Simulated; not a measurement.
Band structure of a (100) slab of CuPd3 (parent structure as set up here; 8 atoms in the cell).

```
CELL_PARAMETERS angstrom
      4.52192     0.00000     0.00000
     -4.52192     4.52192     0.00000
      0.00000     0.00000    14.79630
ATOMIC_POSITIONS crystal
  Cu 0.00000 0.00000 0.66208
  Cu 0.00000 0.50000 0.44598
  Pd 0.00000 0.00000 0.44598
  Pd 0.50000 0.50000 0.33792
  Pd 0.50000 0.00000 0.33792
  Pd 0.00000 0.50000 0.66208
  Pd 0.50000 0.00000 0.55402
  Pd 0.50000 0.50000 0.55402
```

Method: PBE (plane waves, PAW).

Settings: kpoints.mp_grid.grid = 10 10 1; hamiltonian.xc = pbe; hamiltonian.pseudopotentials = {kind: paw} (the program's default PAW files); scf.occupations.method = gaussian; scf.occupations.width = 0.0073 Ry; kpoints.band_path.path = [[0.5, 0.0, 0.0], [0.0, 0.0, 0.0], [0.0, 0.5, 0.0], [0.5, 0.0, 0.0]]; kpoints.band_path.npoints = 10.

The starting cell was generated: these elements placed on a structure prototype, without a prior relaxation; it need not be a known phase or ordering of this composition. The slab is cut from that crystal, and its faces are unrelaxed. Spin polarisation is off. The two faces of this cut differ, and no dipole correction was used.

Levels in eV from the Fermi level, bands 71 to 78:
| point | 71 | 72 | 73 | 74 | 75 | 76 | 77 | 78 |
|---|---|---|---|---|---|---|---|---|
| M | 0.07 | 0.22 | 0.38 | 0.52 | 1.06 | 1.06 | 1.47 | 1.62 |
| Γ | -0.22 | -0.22 | -0.06 | -0.01 | 0.41 | 2.60 | 2.70 | 2.70 |
| X | -0.36 | -0.35 | -0.14 | 0.00 | 0.40 | 0.80 | 2.45 | 2.57 |

Bands cross the Fermi level along this path, so the cell is metallic at this level.

Keys are those of the program.
